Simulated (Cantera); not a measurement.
Source: NASA polynomial tables (part measured, part estimated), evaluated in Cantera. Values are per mole of reaction as written; species without (g) are pure solids or liquids, kept so even where they would boil at 1 bar.

NF3(g) + 6 Li(g) = Li3N + 3 LiF(g), with ΔH° = -2011.0 kJ and ΔS° = -430.1 J/K at 300 K.

Task: How far is the shortcut ΔG° ≈ ΔH°(300 K) − T·ΔS°(300 K) from the full temperature-dependent value at 375, 425, 475, 525, 575, 625, 675, 725, 775, 825, 875 K?

Result: 
```
T (K)  shortcut (kJ)  full (kJ)  difference (kJ)  difference in log10 K
-----  -------------  ---------  ---------------  ---------------------
375          -1849.8    -1849.7             -0.1                   0.01
425          -1828.3    -1828.1             -0.1                   0.02
475          -1806.8    -1806.5             -0.2                   0.02
525          -1785.2    -1785.0             -0.2                   0.02
575          -1763.7    -1763.5             -0.2                   0.02
625          -1742.2    -1742.0             -0.2                   0.02
675          -1720.7    -1720.7             -0.1                   0.01
725          -1699.2    -1699.4              0.1                  -0.01
775          -1677.7    -1678.2              0.4                  -0.03
825          -1656.2    -1657.0              0.8                  -0.05
875          -1634.7    -1636.0              1.3                  -0.08
```
The shortcut ignores the heat-capacity change of the reaction.
